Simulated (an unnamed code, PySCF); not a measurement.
Dissociation curve of NaH, singlet.

UKS-B3LYP/6-31G* = unrestricted B3LYP/6-31G*, spherical d in PySCF 2.14.0; RKS-B3LYP = restricted B3LYP/aug-cc-pVTZ in the unnamed code; UKS-PBE = unrestricted PBE/aug-cc-pVTZ (unnamed code).

Energies are in kJ/mol, each relative to the lowest point of its own curve near equilibrium.

```
R / Å  UKS-B3LYP/6-31G*  RKS-B3LYP  UKS-PBE
-----  ----------------  ---------  -------
1.41               93.7       93.8     95.2
1.51               51.5       51.3     52.9
1.62               22.5       22.3     23.6
1.68               12.5       12.4     13.5
1.74                5.8        5.7      6.6
1.81                1.4        1.4      1.9
1.89                0.0        0.0      0.0
1.94                0.7        0.7      0.4
1.99                2.4        2.4      1.7
2.08                7.5        7.4      6.1
2.23               20.2       19.8        …
2.37               35.0       34.0     30.4
2.57               58.4       56.6     51.3
2.86               92.7       89.8     82.2
3.12              117.5      117.8    106.6
3.47              142.0      151.0    131.0
3.79              157.8      176.4    146.6
4.13              169.4          …    158.1
4.65              180.5          …    169.1
5.13              185.9      241.6    174.7
5.63              188.6          …    176.4
6.62              189.8          …    176.5
7.55              190.0          …    176.5
```

Q: What belongs in the gaps?

A: 
- 2.23, UKS-PBE: 17.3
- 4.13, RKS-B3LYP: 198.6
- 4.65, RKS-B3LYP: 224.5
- 5.63, RKS-B3LYP: 254.6
- 6.62, RKS-B3LYP: 270.6
- 7.55, RKS-B3LYP: 282.5

The unrestricted determinant behind UKS-B3LYP/6-31G* is spin-contaminated at 2.86 to 7.55 Å (<S²> up to 1.0, against 0.00 for a pure singlet). The restricted form behind RKS-B3LYP keeps the bonding electrons paired and can't separate into open-shell fragments. The unrestricted determinant behind UKS-PBE is spin-contaminated at 3.12 to 7.55 Å (<S²> up to 1.0, against 0.00 for a pure singlet).
